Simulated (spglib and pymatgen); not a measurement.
# Mn₃Ga structure problem

Mn₃Ga: hexagonal, a = 5.1417 Å, b = 5.1417 Å, c = 4.1864 Å, α = 90.00°, β = 90.00°, γ = 120.00°.

Compute d for (1 1 -1) and (2 -2 3) and their interplanar angle.

d(1 1 -1) = 2.191 Å, d(2 -2 3) = 1.182 Å, angle between normals 116.3°; both lie in the zone [1 -5 -4].

Give the spacings of the planes (-1 3 2) and (113) and the angle between them.

d(-1 3 2) = 1.312 Å, d(113) = 1.226 Å, angle between normals 37.4°; both lie in the zone [7 5 -4].

Give the spacings of the planes (210) and (122) and the angle between them.

d(210) = 1.683 Å, d(122) = 1.312 Å, angle between normals 43.6°; both lie in the zone [2 -4 3].

Coordinates from mp-1078584 of the Materials Project (computed, not measured). Worked out with spglib and pymatgen to 0.01 Å.
